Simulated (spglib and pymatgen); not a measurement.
Simulated powder pattern, Cu Kα1, λ = 1.54056 Å (kinematic, ideal powder, no thermal factors, no anomalous dispersion; the 14 strongest lines at most, above 1 %, up to 2θ = 90°):

```json
[
 {"2θ (°)": "13.31", "I/Imax (%)": "94"},
 {"2θ (°)": "29.72", "I/Imax (%)": "41"},
 {"2θ (°)": "34.54", "I/Imax (%)": "100"},
 {"2θ (°)": "37.17", "I/Imax (%)": "21"},
 {"2θ (°)": "43.51", "I/Imax (%)": "17"},
 {"2θ (°)": "47.12", "I/Imax (%)": "42"},
 {"2θ (°)": "52.09", "I/Imax (%)": "31"},
 {"2θ (°)": "54.01", "I/Imax (%)": "17"},
 {"2θ (°)": "55.24", "I/Imax (%)": "8.7"},
 {"2θ (°)": "64.01", "I/Imax (%)": "17"},
 {"2θ (°)": "72.85", "I/Imax (%)": "12"},
 {"2θ (°)": "79.36", "I/Imax (%)": "18"},
 {"2θ (°)": "83.85", "I/Imax (%)": "8.1"},
 {"2θ (°)": "86.98", "I/Imax (%)": "15"}
]
```

**Question.** Pick the candidate that matches the pattern.
(A) TaSe2, P-3m1 (No. 164), a = b = 3.5098 Å, c = 6.5996 Å, α = β = 90.00°, γ = 120.00°
(B) TaSe2, R3m, hexagonal axes (No. 160), a = b = 3.4718 Å, c = 20.2178 Å, α = β = 90.00°, γ = 120.00°
(C) TaSe2, Fmm2 (No. 42), a = 3.4726 Å, b = 24.3135 Å, c = 6.0176 Å, α = β = γ = 90.00°
(D) TaSe2, R-3m, hexagonal axes (No. 166), a = b = 3.5088 Å, c = 19.9370 Å, α = β = 90.00°, γ = 120.00°

**Answer.** D, TaSe2, R-3m, hexagonal axes (No. 166), a = b = 3.5088 Å, c = 19.9370 Å, α = β = 90.00°, γ = 120.00°

Other candidates: TaSe2, DFT-relaxed, Materials Project mp-11324; TaSe2, DFT-relaxed, Materials Project mp-7834; TaSe2, DFT-relaxed, Materials Project mp-8954.

Coordinates from mp-567724 of the Materials Project (computed, not measured). By spglib and pymatgen, symprec 0.01 Å.
